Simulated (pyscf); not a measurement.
`[Cl][GeH]([Cl])[Cl]` + `[OH2]` -> `[OH][Ge]([Cl])([Cl])[Cl]` + `[H][H]` (four-centre exchange; singlet surface; Ge–H, H–O broken, Ge–O, H–H formed). PySCF, gas phase, ωB97X-D3(BJ)/def2-SVP geometries. Rate constants from transition-state theory, ωB97M-D3(BJ)/def2-TZVP energies (ideal gas, 1 atm, RRHO with modes under 100 cm⁻¹ raised to 100, one conformer, R ln 2 for rigid chiral ones; no tunnelling), k in cm³ molecule⁻¹ s⁻¹.

```csv
T (K),1000/T,log10 k
298,3.354,-43.69
600,1.667,?
900,1.111,-22.93
1200,0.833,-20.14
```

Fit an Arrhenius line to the three values, give the activation energy, and predict k at 600 K.

Least squares gives log10 k = -12.48 − 9.31 × 1000/T, so Ea = 9.31 × ln 10 × 1.987 = 42.6 kcal/mol, against an electronic barrier of 42.6. At 600 K the line gives -28.00; the computed value is -28.25 (ΔG‡ = 61.1 kcal/mol), a factor 1.8 under the line, since the plot is curved. On the reactant side the descent ends in a complex (not fully relaxed), 5.7 kcal/mol under the separated species and 47.9 kcal/mol under the saddle at ωB97X-D3(BJ)/def2-TZVP. One saddle was located; it need not be the lowest between these sides. Elements up to Kr have no core potential and no relativistic terms here.
